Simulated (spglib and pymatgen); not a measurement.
RbMnP₃HO₁₀ structure problem

This cell was written in a non-standard basis with a shifted origin.

```
RbMnP3HO10
1.0
    3.86543    -7.42898     8.99052
    6.67900    -1.93348   -10.77517
    7.01023    -1.56921    -1.97420
H Mn O P Rb
2 2 20 6 2
Direct
  0.32376   0.49728   0.29316
  0.83286   0.50638   0.28406
  0.74336   0.91688   0.87356
  0.25336   0.92688   0.86356
  0.05306   0.85558   0.02026
  0.90246   0.13518   0.27986
  0.52706   0.64138   0.52446
  0.89496   0.22548   0.85436
  0.94006   0.27118   0.45066
  0.77686   0.31818   0.59986
  0.18436   0.20088   0.30016
  0.09376   0.59838   0.52946
  0.24986   0.30028   0.64216
  0.59616   0.61388   0.16556
  0.32926   0.21098   0.98386
  0.58516   0.91448   0.88696
  0.13846   0.68298   0.02206
  0.43116   0.27358   0.17946
  0.73366   0.19898   0.18706
  0.36236   0.14688   0.75016
  0.40186   0.69848   0.93996
  0.87146   0.88738   0.97166
  0.46896   0.03148   0.65236
  0.90446   0.71018   0.95266
  0.38516   0.32348   0.61696
  0.99466   0.89798   0.83586
  0.91786   0.29928   0.95776
  0.38446   0.35008   0.97376
  0.93806   0.38178   0.46526
  0.53516   0.94388   0.69656
  0.82306   0.75308   0.56856
  0.35426   0.77128   0.48796
```

Task: Reduce this cell to its standard setting and name the space group.

Result: Monoclinic, point group 2, Pearson symbol mS64; the primitive cell holds 32 atoms. Sites, in one of the equivalent choices of origin:

Space group C2 (No. 5); a = 12.196 Å, b = 8.559 Å, c = 8.815 Å, α = 90.00°, β = 106.90°, γ = 90.00°

```json
[
 {"atom": "Rb", "site": "4c", "symmetry": "1", "x": "0.2656", "y": "0.3634", "z": "0.2435"},
 {"atom": "Mn", "site": "2b", "symmetry": "2", "x": "0.5000", "y": "0.6987", "z": "0.5000"},
 {"atom": "Mn", "site": "2a", "symmetry": "2", "x": "0.0000", "y": "0.7087", "z": "0.0000"},
 {"atom": "H", "site": "2b", "symmetry": "2", "x": "0.5000", "y": "0.1192", "z": "0.5000"},
 {"atom": "H", "site": "2a", "symmetry": "2", "x": "0.0000", "y": "0.1283", "z": "0.0000"},
 {"atom": "P", "site": "4c", "symmetry": "1", "x": "0.2667", "y": "0.8009", "z": "0.2079"},
 {"atom": "P", "site": "4c", "symmetry": "1", "x": "0.0750", "y": "0.9919", "z": "0.2352"},
 {"atom": "P", "site": "4c", "symmetry": "1", "x": "0.0283", "y": "0.4857", "z": "0.7298"},
 {"atom": "O", "site": "4c", "symmetry": "1", "x": "0.0760", "y": "0.1262", "z": "0.1231"},
 {"atom": "O", "site": "4c", "symmetry": "1", "x": "0.0533", "y": "0.0364", "z": "0.3890"},
 {"atom": "O", "site": "4c", "symmetry": "1", "x": "0.4945", "y": "0.3614", "z": "0.1558"},
 {"atom": "O", "site": "4c", "symmetry": "1", "x": "0.2022", "y": "0.9206", "z": "0.2918"},
 {"atom": "O", "site": "4c", "symmetry": "1", "x": "0.1877", "y": "0.7373", "z": "0.0592"},
 {"atom": "O", "site": "4c", "symmetry": "1", "x": "0.1687", "y": "0.1896", "z": "0.6689"},
 {"atom": "O", "site": "4c", "symmetry": "1", "x": "0.1447", "y": "0.4124", "z": "0.8430"},
 {"atom": "O", "site": "4c", "symmetry": "1", "x": "0.0427", "y": "0.3563", "z": "0.3710"},
 {"atom": "O", "site": "4c", "symmetry": "1", "x": "0.0343", "y": "0.5463", "z": "0.1576"},
 {"atom": "O", "site": "4c", "symmetry": "1", "x": "0.4362", "y": "0.1114", "z": "0.3678"}
]
```

Coordinates from mp-866712 of the Materials Project (computed, not measured). By spglib and pymatgen, symprec 0.01 Å.
